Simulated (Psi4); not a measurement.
A dimer, CH4S ··· Na+ (SMILES CS and [Na+]) (charge +1), singlet; the first 6 atoms form monomer A.

```
7

C     -0.4978     0.0229    -0.0002
S      1.1929     0.7050     0.0064
H     -1.1693     0.8797     0.0058
H     -0.6860    -0.5762     0.8881
H     -0.6846    -0.5625    -0.8979
H      1.8448    -0.4690    -0.0020
Na     2.3057     2.5309    -3.3251
```

**Question.** What interaction energy does SAPT0/jun-cc-pVDZ, all electrons correlated (Psi4) give, and which attractive term is the largest?

**Answer.** Total -41.95 kJ/mol: electrostatics -29.48, exchange 0.61, induction -13.03, dispersion -0.05. The most attractive term is electrostatics.
